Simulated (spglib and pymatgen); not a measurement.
Space group P6₃ (No. 173); a = 10.2141 Å, b = 10.2141 Å, c = 6.0504 Å, α = 90.00°, β = 90.00°, γ = 120.00°

```json
[
 {"atom": "La", "site": "6c", "symmetry": "1", "x": "0.1416", "y": "0.3741", "z": "0.2459"},
 {"atom": "Al", "site": "2b", "symmetry": "3..", "x": "0.6667", "y": "0.3333", "z": "0.1651"},
 {"atom": "Cr", "site": "2a", "symmetry": "3..", "x": "0.0000", "y": "0.0000", "z": "0.0268"},
 {"atom": "S", "site": "2b", "symmetry": "3..", "x": "0.3333", "y": "0.6667", "z": "0.0333"},
 {"atom": "S", "site": "6c", "symmetry": "1", "x": "0.5195", "y": "0.0999", "z": "0.0216"},
 {"atom": "S", "site": "6c", "symmetry": "1", "x": "0.2292", "y": "0.1415", "z": "0.2787"}
]
```

The cell is strained by +2 % along [001]; perpendicular directions and fractional coordinates are kept.

Q: What space group results, and how do the sites split?

A: Hexagonal, point group 6 (order 6, from 6), Pearson symbol hP24. (No energy is implied.) Sites in one of the equivalent settings:

Space group P6₃ (No. 173); a = b = 10.214 Å, c = 6.171 Å, α = β = 90.00°, γ = 120.00°

| atom | site | symmetry | x | y | z |
|---|---|---|---|---|---|
| La | 6c | 1 | 0.1416 | 0.3741 | 0.2459 |
| Al | 2b | 3.. | 0.6667 | 0.3333 | 0.1651 |
| Cr | 2a | 3.. | 0.0000 | 0.0000 | 0.0268 |
| S | 2b | 3.. | 0.3333 | 0.6667 | 0.0333 |
| S | 6c | 1 | 0.5195 | 0.0999 | 0.0216 |
| S | 6c | 1 | 0.2292 | 0.1415 | 0.2787 |

Structure: Materials Project mp-861904, relaxed with DFT. Analysis: spglib and pymatgen, 0.01 Å.
